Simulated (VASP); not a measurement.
# YCo5: magnetic moments, functional by functional, part 2 of 2

How much do the magnetic moments of YCo5 depend on the functional? The starting structure is a measured crystal structure from the Crystallography Open Database. The reference starts from ferromagnetic moments.

VASP 6.6.1.

Results so far: PBEsol 1.53 μB on Co; LDA 1.42 μB on Co.

### 4. Run with PBE

Level of this step: PBE, spin-polarised from a ferromagnetic start; plane waves and PAW (Y_sv, Co) (VASP).

PBE, the usual starting point, adds the gradient of the density.

Input file INCAR:

```
SYSTEM = YCo5
PREC = Accurate
ENCUT = 400
EDIFF = 1E-07
NELM = 200
ISMEAR = 1
SIGMA = 0.15
LREAL = .FALSE.
ALGO = Normal
GGA = PE
NBANDS = 44
ISPIN = 2
MAGMOM = 0 2.4 2.4 2.4 2.4 2.4
LASPH = .TRUE.
LMAXMIX = 4
LORBIT = 11
LWAVE = .FALSE.
LCHARG = .FALSE.
KPAR = 8
```

Input file POSCAR:

```
YCo5
1.0
    4.9420000000      0.0000000000      0.0000000000
   -2.4710000000      4.2798975455      0.0000000000
    0.0000000000      0.0000000000      3.9760000000
Y Co
1 5
Direct
    0.0000000000      0.0000000000      0.0000000000
    0.0000000000      0.5000000000      0.5000000000
    0.5000000000      0.5000000000      0.5000000000
    0.5000000000      0.0000000000      0.5000000000
    0.6666666667      0.3333333333      0.0000000000
    0.3333333333      0.6666666667      0.0000000000
```

Input file KPOINTS:

```
Automatic mesh
0
Gamma
8 8 8
0 0 0
```

Potentials, in the order of the species: Y_sv and Co (PBE family, release 64).

The run is started by

```sh
$ mpirun -np 8 vasp_std
```

Output:

```text
[banner, memory and clock lines left out]
running    8 mpi-ranks, on    1 nodes
[...]
[... a notice as in an earlier step ...]

 LDA part: xc-table for (Slater+PW92), standard interpolation
 POSCAR, INCAR and KPOINTS ok, starting setup
[...]
entering main loop
       N       E                     dE             d eps       ncg     rms          rms(c)
DAV:   1     0.382663818057E+03    0.38266E+03   -0.20668E+04  8800   0.132E+03
DAV:   2    -0.174719840256E+02   -0.40014E+03   -0.37610E+03  8808   0.323E+02
DAV:   3    -0.467045564377E+02   -0.29233E+02   -0.26468E+02 10008   0.106E+02
DAV:   4    -0.479919073822E+02   -0.12874E+01   -0.12743E+01 13348   0.185E+01
[...]
DAV:  20    -0.422442399033E+02   -0.24104E-06   -0.12717E-06 10184   0.121E-02    0.766E-03
DAV:  21    -0.422442397674E+02    0.13583E-06   -0.13731E-07  6080   0.722E-03    0.314E-03
DAV:  22    -0.422442397419E+02    0.25484E-07   -0.73882E-08  5196   0.342E-03
   1 F= -.42244240E+02 E0= -.42241224E+02  d E =-.904734E-02  mag=     7.1508
```

It took 30 s on 8 MPI ranks of Intel Xeon 6975P-C (Granite Rapids), shared host; peak memory 2.8 GiB; 3.8 min of CPU time.

From OUTCAR (step 4):

```text
  Total       -1.4950029     -1.4950029     -1.9132311      0.0000000     -0.0000000      0.0000000
  in kB      -28.4819768    -28.4819768    -36.4498306      0.0000000     -0.0000000      0.0000000
  external PRESSURE =     -31.1379281 kB  Pullay stress =       0.0000000 kB

 POSITION                                       TOTAL-FORCE (eV/Angst)
 -----------------------------------------------------------------------------------
      0.00000      0.00000      0.00000         0.000000      0.000000     -0.000000
     -1.23550      2.13995      1.98800         0.000000      0.000000     -0.000000
      1.23550      2.13995      1.98800         0.000000      0.000000     -0.000000
      2.47100      0.00000      1.98800         0.000000      0.000000     -0.000000
      2.47100      1.42663      0.00000        -0.000000      0.000000     -0.000000
     -0.00000      2.85327      0.00000         0.000000     -0.000000      0.000000
 -----------------------------------------------------------------------------------
    total drift:                               -0.000000      0.000000     -0.000000

  FREE ENERGIE OF THE ION-ELECTRON SYSTEM (eV)
  ---------------------------------------------------
  free  energy   TOTEN  =       -42.2442397419 eV

  energy  without entropy=      -42.2351924032  energy(sigma->0) =      -42.24122396

 magnetization (x)
# of ion       s       p       d       f       tot
--------------------------------------------------
    1       -0.016  -0.084  -0.226  -0.002  -0.329
    2       -0.005  -0.037   1.599   0.000   1.558
    3       -0.005  -0.037   1.599   0.000   1.558
    4       -0.005  -0.037   1.599   0.000   1.558
    5        0.004  -0.043   1.561   0.000   1.522
    6        0.004  -0.043   1.561   0.000   1.522
--------------------------------------------------
tot         -0.023  -0.280   7.695  -0.002   7.389

[... 2 parts as in an earlier step ...]

[... 1 further part left out ...]
[key lines of the parts left out:]
E-fermi :   7.7446
```

PBE: the moments inside the Co spheres have a mean size of 1.54 μB, and the cell carries 7.15 μB, with no gap.

### 5. Run with r2SCAN

r2SCAN adds the kinetic-energy density, costs more than a GGA and is run with LASPH.

Edit INCAR of step 4 so:

```diff
@@ -9,3 +9,4 @@
 ALGO = Normal
-GGA = PE
+METAGGA = R2SCAN
+LASPH = .TRUE.
 NBANDS = 44
@@ -13,3 +14,2 @@
 MAGMOM = 0 2.4 2.4 2.4 2.4 2.4
-LASPH = .TRUE.
 LMAXMIX = 4
```

POSCAR is that of step 4.

KPOINTS is that of step 4.

The run is started by

```sh
$ mpirun -np 8 vasp_std
```

Output:

```text
[banner, memory and clock lines left out]
running    8 mpi-ranks, on    1 nodes
[...]
[... a notice as in an earlier step ...]

 [... a notice as in an earlier step ...]

 LDA part: xc-table for (None), standard interpolation
 POSCAR, INCAR and KPOINTS ok, starting setup
[...]
entering main loop
       N       E                     dE             d eps       ncg     rms          rms(c)
DAV:   1     0.342532059790E+03    0.34253E+03   -0.21268E+04  8800   0.136E+03
DAV:   2    -0.710133165649E+02   -0.41355E+03   -0.38668E+03  8812   0.333E+02
DAV:   3    -0.103281638612E+03   -0.32268E+02   -0.29785E+02 10032   0.113E+02
DAV:   4    -0.104837519017E+03   -0.15559E+01   -0.15337E+01 13644   0.201E+01
[...]
DAV:  21    -0.869256475882E+02   -0.18809E-05   -0.30077E-06 11152   0.277E-02    0.551E-03
DAV:  22    -0.869256479737E+02   -0.38545E-06   -0.82593E-07 10696   0.828E-03    0.514E-03
DAV:  23    -0.869256480644E+02   -0.90707E-07   -0.16572E-07  7460   0.568E-03
   1 F= -.86925648E+02 E0= -.86923464E+02  d E =-.655197E-02  mag=     7.8536
```

It took 75 s on 8 MPI ranks; peak memory 2.8 GiB; 9.9 min of CPU time.

OUTCAR, selected parts (step 5):

```text
  Total       -1.4403569     -1.4403569     -2.7598515      0.0000000     -0.0000000     -0.0000000
  in kB      -27.4408914    -27.4408914    -52.5791799      0.0000000     -0.0000000     -0.0000000
  external PRESSURE =     -35.8203209 kB  Pullay stress =       0.0000000 kB

 POSITION                                       TOTAL-FORCE (eV/Angst)
 -----------------------------------------------------------------------------------
      0.00000      0.00000      0.00000        -0.000000      0.000000      0.000000
     -1.23550      2.13995      1.98800        -0.000000      0.000000      0.000000
      1.23550      2.13995      1.98800        -0.000000      0.000000      0.000000
      2.47100      0.00000      1.98800        -0.000000      0.000000      0.000000
      2.47100      1.42663      0.00000        -0.000000      0.000000      0.000000
     -0.00000      2.85327      0.00000         0.000000      0.000000     -0.000000
 -----------------------------------------------------------------------------------
    total drift:                               -0.000000      0.000000     -0.000000

  FREE ENERGIE OF THE ION-ELECTRON SYSTEM (eV)
  ---------------------------------------------------
  free  energy   TOTEN  =       -86.9256480644 eV

  energy  without entropy=      -86.9190960898  energy(sigma->0) =      -86.92346407

 magnetization (x)
# of ion       s       p       d       f       tot
--------------------------------------------------
    1       -0.022  -0.139  -0.323  -0.007  -0.491
    2       -0.000  -0.073   1.872   0.000   1.799
    3       -0.000  -0.073   1.872   0.000   1.799
    4       -0.000  -0.073   1.872   0.000   1.799
    5        0.010  -0.084   1.823   0.000   1.748
    6        0.010  -0.084   1.823   0.000   1.748
--------------------------------------------------
tot         -0.003  -0.527   8.939  -0.007   8.402

[... 2 parts as in an earlier step ...]

[... 1 further part left out ...]
[key lines of the parts left out:]
E-fermi :   7.9433
```

r2SCAN: the moments inside the Co spheres have a mean size of 1.78 μB, and the cell carries 7.85 μB, with no gap.

### 6. Run with PBEsol + spin-orbit coupling

Spin-orbit coupling is switched on in this step. This run uses a 6×6×6 mesh.

Input file INCAR:

```
SYSTEM = YCo5
PREC = Accurate
ENCUT = 400
EDIFF = 1E-07
NELM = 200
ISMEAR = 1
SIGMA = 0.15
LREAL = .FALSE.
ALGO = Normal
GGA = PS
LNONCOLLINEAR = .TRUE.
MAGMOM = 0 0 0 0 0 2.4 0 0 2.4 0 0 2.4 0 0 2.4 0 0 2.4
NBANDS = 68
GGA_COMPAT = .FALSE.
LASPH = .TRUE.
LSORBIT = .TRUE.
LORBMOM = .TRUE.
ISYM = -1
LMAXMIX = 4
LORBIT = 11
LWAVE = .FALSE.
LCHARG = .FALSE.
KPAR = 8
```

POSCAR is that of step 5.

Input file KPOINTS:

```
Automatic mesh
0
Gamma
6 6 6
0 0 0
```

The run is started by

```sh
$ mpirun -np 8 vasp_ncl
```

Output:

```text
[banner, memory and clock lines left out]
running    8 mpi-ranks, on    1 nodes
[...]
[... a notice as in an earlier step ...]

 [... a notice as in an earlier step ...]

 LDA part: xc-table for (Slater+PW92), standard interpolation
 POSCAR, INCAR and KPOINTS ok, starting setup
[...]
entering main loop
       N       E                     dE             d eps       ncg     rms          rms(c)
DAV:   1     0.442525083012E+03    0.44253E+03   -0.20420E+04 29376   0.169E+03
DAV:   2     0.957786599452E+00   -0.44157E+03   -0.42878E+03 29376   0.437E+02
DAV:   3    -0.466552647435E+02   -0.47613E+02   -0.42325E+02 31136   0.164E+02
DAV:   4    -0.527834082984E+02   -0.61281E+01   -0.59004E+01 55056   0.437E+01
[...]
DAV:  68    -0.459849364150E+02    0.35456E-07   -0.23601E-06 28056   0.930E-03    0.706E-04
DAV:  69    -0.459849363721E+02    0.42895E-07   -0.14522E-06 28132   0.737E-03    0.546E-04
DAV:  70    -0.459849363530E+02    0.19017E-07   -0.98363E-07 28180   0.603E-03
   1 F= -.45984936E+02 E0= -.45981528E+02  d E =-.102242E-01  mag=    -0.0175    -0.0043     7.1006
```

Run time: 10 min. Hardware: 8 MPI ranks; peak memory 9.5 GiB.

From OUTCAR (step 6):

```text
  Total       -5.0211273     -5.0218246     -5.8331096      0.0003545     -0.0000728     -0.0001124
  in kB      -95.6597680    -95.6730535   -111.1292113      0.0067543     -0.0013874     -0.0021416
  external PRESSURE =    -100.8206776 kB  Pullay stress =       0.0000000 kB

 POSITION                                       TOTAL-FORCE (eV/Angst)
 -----------------------------------------------------------------------------------
      0.00000      0.00000      0.00000        -0.000002      0.000053     -0.000513
     -1.23550      2.13995      1.98800        -0.000038     -0.000173      0.000201
      1.23550      2.13995      1.98800        -0.000131     -0.000009      0.000933
      2.47100      0.00000      1.98800         0.000220      0.000007     -0.000237
      2.47100      1.42663      0.00000        -0.000716      0.000195     -0.000180
     -0.00000      2.85327      0.00000         0.000667     -0.000072     -0.000203
 -----------------------------------------------------------------------------------
    total drift:                                0.000330     -0.000452      0.002932

  FREE ENERGIE OF THE ION-ELECTRON SYSTEM (eV)
  ---------------------------------------------------
  free  energy   TOTEN  =       -45.9849363530 eV

  energy  without entropy=      -45.9747121799  energy(sigma->0) =      -45.98152830

 magnetization (x)
# of ion       s       p       d       f       tot
--------------------------------------------------
    1        0.000   0.000   0.001   0.000   0.001
    2        0.000   0.000  -0.004   0.000  -0.004
    3        0.000   0.000  -0.004   0.000  -0.004
    4        0.000   0.000  -0.004   0.000  -0.004
    5       -0.000   0.000  -0.004   0.000  -0.004
    6       -0.000   0.000  -0.004   0.000  -0.004
--------------------------------------------------
tot          0.000   0.001  -0.019   0.000  -0.018

 magnetization (y)
# of ion       s       p       d       f       tot
--------------------------------------------------
    1        0.000   0.000   0.000   0.000   0.000
    2        0.000   0.000  -0.001   0.000  -0.001
    3       -0.000   0.000  -0.001   0.000  -0.001
    4        0.000   0.000  -0.001   0.000  -0.001
    5        0.000   0.000  -0.001   0.000  -0.001
    6       -0.000   0.000  -0.001   0.000  -0.001
--------------------------------------------------
tot          0.000   0.000  -0.005   0.000  -0.004

 magnetization (z)
# of ion       s       p       d       f       tot
--------------------------------------------------
    1       -0.016  -0.080  -0.222  -0.002  -0.320
    2       -0.004  -0.035   1.581   0.000   1.542
    3       -0.005  -0.035   1.581   0.000   1.542
    4       -0.005  -0.035   1.581   0.000   1.542
    5        0.002  -0.041   1.542   0.000   1.503
    6        0.002  -0.041   1.542   0.000   1.503
--------------------------------------------------
tot         -0.025  -0.268   7.607  -0.002   7.312

[... 1 part as in an earlier step ...]

[... 2 further parts left out ...]
[key lines of the parts left out:]
E-fermi :   7.5622
```

PBEsol + spin-orbit coupling: the moments inside the Co spheres have a mean size of 1.53 μB, and the cell carries 7.10 μB, with no gap.

### 7. Run with HSE06

HSE06 mixes in a quarter of exact exchange at short range, at far higher cost; in semiconductors this cures much of the gap error, while metals seldom gain. This run uses a 5×5×5 mesh. Its starting orbitals come from a semilocal run on the same mesh, not shown.

Input file INCAR:

```
SYSTEM = YCo5
PREC = Accurate
ENCUT = 400
EDIFF = 1E-07
NELM = 200
ISMEAR = 1
SIGMA = 0.15
LREAL = .FALSE.
ALGO = Normal
LHFCALC = .TRUE.
AEXX = 0.25
GGA = PE
HFSCREEN = 0.2
LASPH = .TRUE.
NBANDS = 44
ISPIN = 2
MAGMOM = 0 2.4 2.4 2.4 2.4 2.4
LMAXMIX = 4
PRECFOCK = Fast
LORBIT = 11
LWAVE = .FALSE.
LCHARG = .FALSE.
KPAR = 8
```

POSCAR is that of step 6.

Input file KPOINTS:

```
Automatic mesh
0
Gamma
5 5 5
0 0 0
```

The run is started by

```sh
$ mpirun -np 8 vasp_std
```

Output:

```text
[banner, memory and clock lines left out]
running    8 mpi-ranks, on    1 nodes
[...]
[... a notice as in an earlier step ...]

 LDA part: xc-table for (Slater+PW92), standard interpolation
 found WAVECAR, reading the header
 POSCAR, INCAR and KPOINTS ok, starting setup
[...]
reading WAVECAR
 the WAVECAR file was read successfully
 initial charge from wavefunction
 entering main loop
       N       E                     dE             d eps       ncg     rms          rms(c)
DAV:   1    -0.523521745262E+02   -0.52352E+02   -0.15679E+00  3340   0.161E+01    0.628E+00
DAV:   2    -0.532623408816E+02   -0.91017E+00   -0.19176E+00  3316   0.175E+01    0.598E+00
DAV:   3    -0.539358115979E+02   -0.67347E+00   -0.98285E-01  3440   0.200E+01    0.739E+00
DAV:   4    -0.549438295917E+02   -0.10080E+01   -0.27916E+00  3056   0.551E+01    0.146E+01
[...]
DAV:  31    -0.287403529682E+03    0.20817E+02   -0.61877E+03  3352   0.468E+02    0.324E+02
DAV:  32    -0.305884990863E+03   -0.18481E+02   -0.52680E+03  3488   0.479E+02    0.325E+02
DAV:  33    -0.287394614994E+03    0.18490E+02   -0.63184E+03  3360   0.486E+02    0.325E+02
```

Run time: 61 min. Hardware: 8 MPI ranks.

The run was stopped at its time limit; its electronic loop was diverging by then, so more time would not have helped.

### 8. Run with PBEsol from a ferrimagnetic start

Input file INCAR:

```
SYSTEM = YCo5
PREC = Accurate
ENCUT = 400
EDIFF = 1E-07
NELM = 200
ISMEAR = 1
SIGMA = 0.15
LREAL = .FALSE.
ALGO = Normal
GGA = PS
NBANDS = 39
ISPIN = 2
MAGMOM = 0 2.4 -2.4 2.4 -2.4 2.4
LASPH = .TRUE.
LMAXMIX = 4
LORBIT = 11
LWAVE = .FALSE.
LCHARG = .FALSE.
KPAR = 8
```

POSCAR is that of step 7.

Input file KPOINTS:

```
Automatic mesh
0
Gamma
8 8 8
0 0 0
```

The run is started by

```sh
$ mpirun -np 8 vasp_std
```

Output:

```text
[... set-up lines as in an earlier step ...]
 entering main loop
       N       E                     dE             d eps       ncg     rms          rms(c)
DAV:   1     0.381634179924E+03    0.38163E+03   -0.20697E+04 16380   0.146E+03
DAV:   2    -0.220230818806E+02   -0.40366E+03   -0.38669E+03 16387   0.360E+02
DAV:   3    -0.513287456859E+02   -0.29306E+02   -0.27231E+02 19095   0.119E+02
DAV:   4    -0.527679017856E+02   -0.14392E+01   -0.14317E+01 25887   0.210E+01
[...]
DAV:  37    -0.452375302215E+02   -0.12073E-06   -0.60600E-06 24905   0.226E-02    0.513E-03
DAV:  38    -0.452375303149E+02   -0.93337E-07   -0.16135E-06 19400   0.112E-02    0.685E-03
DAV:  39    -0.452375302529E+02    0.61958E-07   -0.93283E-07 13346   0.116E-02
   1 F= -.45237530E+02 E0= -.45236368E+02  d E =-.348641E-02  mag=    -0.4355
```

Run time: 81 s. Hardware: 8 MPI ranks; peak memory 3.9 GiB.

Parts of OUTCAR (step 8):

```text
  Total       -6.8358311     -6.8913261     -9.2061376     -0.0480601      0.0000000      0.0000000
  in kB     -130.2325123   -131.2897724   -175.3902931     -0.9156141      0.0000000      0.0000000
  external PRESSURE =    -145.6375259 kB  Pullay stress =       0.0000000 kB

 POSITION                                       TOTAL-FORCE (eV/Angst)
 -----------------------------------------------------------------------------------
      0.00000      0.00000      0.00000         0.026368     -0.015224      0.000000
     -1.23550      2.13995      1.98800         0.147977     -0.014992      0.000000
      1.23550      2.13995      1.98800         0.136084     -0.078568      0.000000
      2.47100      0.00000      1.98800         0.086972     -0.120655      0.000000
      2.47100      1.42663      0.00000        -0.181816      0.104971      0.000000
     -0.00000      2.85327      0.00000        -0.215585      0.124468      0.000000
 -----------------------------------------------------------------------------------
    total drift:                               -0.000005      0.000003     -0.000000

  FREE ENERGIE OF THE ION-ELECTRON SYSTEM (eV)
  ---------------------------------------------------
  free  energy   TOTEN  =       -45.2375302529 eV

  energy  without entropy=      -45.2340438416  energy(sigma->0) =      -45.23636812

 magnetization (x)
# of ion       s       p       d       f       tot
--------------------------------------------------
    1        0.001   0.005   0.013   0.000   0.019
    2        0.003   0.005   0.203   0.000   0.211
    3       -0.005  -0.006  -0.777   0.000  -0.788
    4        0.003   0.005   0.203   0.000   0.211
    5       -0.005  -0.006  -1.277   0.000  -1.287
    6        0.006   0.011   1.170   0.000   1.186
--------------------------------------------------
tot          0.003   0.015  -0.466   0.000  -0.448

[... 1 part as in an earlier step ...]

[... 2 further parts left out ...]
[key lines of the parts left out:]
E-fermi :   7.2846
```

PBEsol from a ferrimagnetic start: the moments inside the Co spheres have a mean size of 0.74 μB, and the cell carries 0.44 μB, with no gap. Against the ferromagnetic start the energy is +107.8 meV an atom.

### 9. Comparison

```tsv
run	ended	mean size of the moment on Y (μB)	mean size of the moment on Co (μB)	cell (μB)	gap on the mesh (eV)	core minutes
PBEsol	converged	0.31	1.53	7.14	none	3.73
LDA	converged	0.25	1.42	6.72	none	3.47
PBE	converged	0.33	1.54	7.15	none	4.0
r2SCAN	converged	0.49	1.78	7.85	none	10.0
PBEsol + spin-orbit coupling	converged	0.32	1.53	7.1	none	80.4
HSE06	cut off by time	-	-	-	-	488.0
PBEsol from a ferrimagnetic start	converged	0.02	0.74	0.44	none	10.8
```

Core minutes are wall time times ranks of the run shown, on a shared host.

### 10. Results

| Item | Value |
| --- | --- |
| mean size of the moment on Co, PBEsol | 1.53 μB |
| mean size of the moment on Co, LDA | 1.42 μB |
| mean size of the moment on Co, PBE | 1.54 μB |
| mean size of the moment on Co, r2SCAN | 1.78 μB |
| mean size of the moment on Co, PBEsol + spin-orbit coupling | 1.53 μB |
| mean size of the moment on Co, PBEsol from a ferrimagnetic start | 0.74 μB |

From the same magnetic start, the Co moment of YCo5 lies between 1.42 μB (LDA) and 1.78 μB (r2SCAN). With PBEsol the ferromagnetic start ends lower, by 107.8 meV an atom. Not all runs use one mesh, which bears on small differences. Orbital moments aren't included. Moments are counted inside the PAW spheres, so the part between the atoms is missing from them. The magnetic order was set by hand and not searched for; longer or canted orders weren't tried. The orders are compared on one fixed geometry, and relaxing each could change the distance or its sign. No result to use came from HSE06. Further runs on this material are not shown.

[Lines on the potential files, build, host, timing and source positions are cut from VASP's logs without a mark.]

[Logs are printed without paths, hosts, clocks, repeated set-up lines and the standing remarks that a program may print on its own settings, such as how far it seeks lower states.]

[Hosts, paths, dates, database ids (printed as entryN), source tags and the programs' standing remarks are cut or masked in the printed files.]
